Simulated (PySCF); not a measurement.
Stepwise substitution at one centre (Sn Br-C2H5). Gas-phase values, no solvent. One relaxed conformer stands for each flexible species; it need not be the lowest. Strings in code marks are SMILES.

The HOMO–LUMO gap from two functionals at the same geometries (B3LYP-D3(BJ)/def2-SVP), both in PySCF: PBE-D3(BJ)/def2-TZVP and B3LYP-D3(BJ)/def2-TZVP. B3LYP has the VWN-RPA correlation part, as in Gaussian. 

```
species                                                                            PBE-D3(BJ)/def2-TZVP (eV)
---------------------------------------------------------------------------------  -------------------------
0 of 4 Br replaced by C2H5                                                                              3.03
1 of 4 Br replaced by C2H5 (`C[CH2][Sn]([Br])([Br])[Br]` (C–C–Sn–Br torsion 60°))                       3.65
2 of 4 Br replaced by C2H5                                                                              4.28
4 of 4 Br replaced by C2H5 (`C[CH2][Sn]([CH2]C)([CH2]C)[CH2]C`)                                         5.56
```

Task: What does B3LYP-D3(BJ)/def2-TZVP give for each?

Result: 
- 0 of 4 Br replaced by C2H5: 4.55
- 1 of 4 Br replaced by C2H5 (`C[CH2][Sn]([Br])([Br])[Br]` (C–C–Sn–Br torsion 60°)): 5.16
- 2 of 4 Br replaced by C2H5: 5.81
- 4 of 4 Br replaced by C2H5 (`C[CH2][Sn]([CH2]C)([CH2]C)[CH2]C`): 7.02
Over these rows, drawn at random from the members with no instability flagged (it was tested for open shells, ions and some series alone), PBE minus B3LYP-D3(BJ): mean -1.50 eV, from -1.52 eV to -1.46 eV.
